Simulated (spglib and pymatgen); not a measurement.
**MnSeO5 structure problem**

An unreduced description of a crystal follows.

```
MnSeO5
1.0
   -5.95924    -6.79732    -7.41569
    6.64885     1.35714     7.29599
    0.40838    -1.21112     5.33403
Mn O Se
2 10 2
Direct
  0.85583   0.08056   0.40698
  0.85583   0.58056   0.90698
  0.48961   0.13245   0.24695
  0.78966   0.26439   0.09081
  0.73183   0.56510   0.48068
  0.92200   0.89673   0.72315
  0.22205   0.02867   0.56701
  0.53807   0.65426   0.39152
  0.11391   0.42053   0.95887
  0.59775   0.74059   0.85509
  0.17359   0.50686   0.42244
  0.97983   0.59602   0.33328
  0.52715   0.50188   0.32830
  0.18451   0.65924   0.48566
```

Reduce this cell to its standard setting and name the space group.

Monoclinic, point group 2/m, Pearson symbol mS28; the primitive cell holds 14 atoms. Sites, in one of the equivalent choices of origin:

Space group C2/c (No. 15); a = 6.9070 Å, b = 8.5226 Å, c = 7.0277 Å, α = γ = 90.00°, β = 114.08°

```tsv
atom	site	symmetry	x	y	z
Mn	4b	-1	0.0000	0.5000	0.0000
Se	4e	2	0.0000	0.1713	0.2500
O	8f	1	0.0969	0.2791	0.1085
O	8f	1	0.1879	0.0541	0.4181
O	4e	2	0.0000	0.5662	0.2500
```

Structure: Materials Project mp-1103909, relaxed with DFT. By spglib and pymatgen, symprec 0.01 Å.
